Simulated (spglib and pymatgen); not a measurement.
```yaml
crystal:
  lattice:
    - [2.20617, -5.23655, 0.00000]
    - [2.20617, 5.23655, 0.00000]
    - [0.00000, 0.00000, 8.00072]
  atoms:
    - { symbol: Pr, position: [0.56926, 0.43074, 0.25000] }
    - { symbol: Pr, position: [0.43074, 0.56926, 0.75000] }
    - { symbol: In, position: [0.85347, 0.14653, 0.05151] }
    - { symbol: In, position: [0.14653, 0.85347, 0.94849] }
    - { symbol: In, position: [0.14653, 0.85347, 0.55151] }
    - { symbol: In, position: [0.85347, 0.14653, 0.44849] }
    - { symbol: Ir, position: [0.28133, 0.71867, 0.25000] }
    - { symbol: Ir, position: [0.71867, 0.28133, 0.75000] }
```

Write the same structure as an XYZ file.


```xyz
8
Lattice="2.2062 -5.2366 0.0000 2.2062 5.2366 0.0000 0.0000 0.0000 8.0007" Properties=species:S:1:pos:R:3 pbc="T T T"
Pr     2.2062    -0.7254     2.0002
Pr     2.2062     0.7254     6.0005
In     2.2062    -3.7019     0.4121
In     2.2062     3.7019     7.5886
In     2.2062     3.7019     4.4125
In     2.2062    -3.7019     3.5882
Ir     2.2062     2.2902     2.0002
Ir     2.2062    -2.2902     6.0005
```

Structure: Materials Project mp-1206065, relaxed with DFT. Analysis: spglib and pymatgen, 0.01 Å.
